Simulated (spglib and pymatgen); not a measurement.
SrP2H4O6 structure problem

```cif
data_H8O12P4Sr2
_chemical_formula_sum 'Sr2 H8 P4 O12'
_space_group_name_H-M_alt 'P-1'
_space_group_IT_number 2
_space_group_name_Hall '-P 1'
_cell_length_a 5.87751
_cell_length_b 7.24756
_cell_length_c 8.24920
_cell_angle_alpha 98.021
_cell_angle_beta 104.283
_cell_angle_gamma 106.399
loop_
_atom_site_label
_atom_site_type_symbol
_atom_site_symmetry_multiplicity
_atom_site_Wyckoff_symbol
_atom_site_fract_x
_atom_site_fract_y
_atom_site_fract_z
_atom_site_occupancy
Sr1 Sr 2 i 0.66260 0.28610 0.45690 1
H1 H 2 i 0.05560 0.94080 0.29220 1
H2 H 2 i 0.22960 0.95580 0.05380 1
H3 H 2 i 0.15670 0.39360 0.07550 1
H4 H 2 i 0.59080 0.71810 0.09990 1
P1 P 2 i 0.04840 0.26870 0.17190 1
P2 P 2 i 0.32450 0.24230 0.71930 1
O1 O 2 i 0.77720 0.14460 0.04530 1
O2 O 2 i 0.02710 0.18520 0.67540 1
O3 O 2 i 0.01130 0.38970 0.32250 1
O4 O 2 i 0.57840 0.57210 0.34270 1
O5 O 2 i 0.20260 0.13260 0.21650 1
O6 O 2 i 0.40110 0.07370 0.64590 1
```

Question: List the strongest reflections for Fe Kα radiation (λ = 1.93735 Å).

Answer: Simulated powder pattern, Fe Kα, λ = 1.93735 Å (kinematic, ideal powder, no thermal factors, no anomalous dispersion; the 30 strongest lines at most, above 1 %, up to 2θ = 90°):

```json
[
 {"2θ (°)": "14.29", "d (Å)": "7.789", "I/Imax (%)": "100", "hkl": "(001)"},
 {"2θ (°)": "19.23", "d (Å)": "5.798", "I/Imax (%)": "17", "hkl": "(0 -1 1)"},
 {"2θ (°)": "27.59", "d (Å)": "4.062", "I/Imax (%)": "19", "hkl": "(1 -1 1)"},
 {"2θ (°)": "28.70", "d (Å)": "3.909", "I/Imax (%)": "32", "hkl": "(101)"},
 {"2θ (°)": "33.23", "d (Å)": "3.387", "I/Imax (%)": "33", "hkl": "(020)"},
 {"2θ (°)": "34.26", "d (Å)": "3.288", "I/Imax (%)": "42", "hkl": "(-1 1 2)"},
 {"2θ (°)": "34.67", "d (Å)": "3.251", "I/Imax (%)": "44", "hkl": "(1 1 -2)"},
 {"2θ (°)": "35.55", "d (Å)": "3.173", "I/Imax (%)": "33", "hkl": "(1 -2 1)"},
 {"2θ (°)": "38.16", "d (Å)": "2.963", "I/Imax (%)": "15", "hkl": "(111)"},
 {"2θ (°)": "38.51", "d (Å)": "2.937", "I/Imax (%)": "5.1", "hkl": "(1 -1 2)"},
 {"2θ (°)": "39.24", "d (Å)": "2.885", "I/Imax (%)": "8.8", "hkl": "(-2 1 1)"},
 {"2θ (°)": "39.33", "d (Å)": "2.878", "I/Imax (%)": "7.9", "hkl": "(021)"},
 {"2θ (°)": "40.24", "d (Å)": "2.816", "I/Imax (%)": "12", "hkl": "(-2 0 1)"},
 {"2θ (°)": "40.77", "d (Å)": "2.781", "I/Imax (%)": "18", "hkl": "(102)"},
 {"2θ (°)": "43.22", "d (Å)": "2.630", "I/Imax (%)": "8.0", "hkl": "(0 -1 3)"},
 {"2θ (°)": "43.46", "d (Å)": "2.616", "I/Imax (%)": "8.2", "hkl": "(1 -2 2)"},
 {"2θ (°)": "43.57", "d (Å)": "2.610", "I/Imax (%)": "12", "hkl": "(-2 0 2)"},
 {"2θ (°)": "44.70", "d (Å)": "2.547", "I/Imax (%)": "9.2", "hkl": "(1 1 -3)"},
 {"2θ (°)": "49.42", "d (Å)": "2.317", "I/Imax (%)": "5.7", "hkl": "(112)"},
 {"2θ (°)": "55.41", "d (Å)": "2.084", "I/Imax (%)": "5.3", "hkl": "(2 -1 2)"},
 {"2θ (°)": "56.54", "d (Å)": "2.045", "I/Imax (%)": "10", "hkl": "(-2 3 1)"},
 {"2θ (°)": "58.11", "d (Å)": "1.994", "I/Imax (%)": "6.6", "hkl": "(0 -1 4)"},
 {"2θ (°)": "59.78", "d (Å)": "1.944", "I/Imax (%)": "6.1", "hkl": "(-1 3 2)"},
 {"2θ (°)": "60.16", "d (Å)": "1.933", "I/Imax (%)": "7.2", "hkl": "(0 -3 3)"},
 {"2θ (°)": "60.28", "d (Å)": "1.929", "I/Imax (%)": "8.1", "hkl": "(2 2 -1)"},
 {"2θ (°)": "60.57", "d (Å)": "1.921", "I/Imax (%)": "6.2", "hkl": "(1 3 -2)"},
 {"2θ (°)": "62.52", "d (Å)": "1.867", "I/Imax (%)": "5.7", "hkl": "(-2 0 4)"},
 {"2θ (°)": "62.85", "d (Å)": "1.858", "I/Imax (%)": "4.9", "hkl": "(3 -2 0)"},
 {"2θ (°)": "64.98", "d (Å)": "1.803", "I/Imax (%)": "6.1", "hkl": "(1 -4 1)"},
 {"2θ (°)": "65.44", "d (Å)": "1.792", "I/Imax (%)": "5.8", "hkl": "(300)"}
]
```

The structure is the DFT-relaxed one (GGA, GGA+U or r2SCAN) of Materials Project entry mp-765294. Analysis: spglib and pymatgen, 0.01 Å.
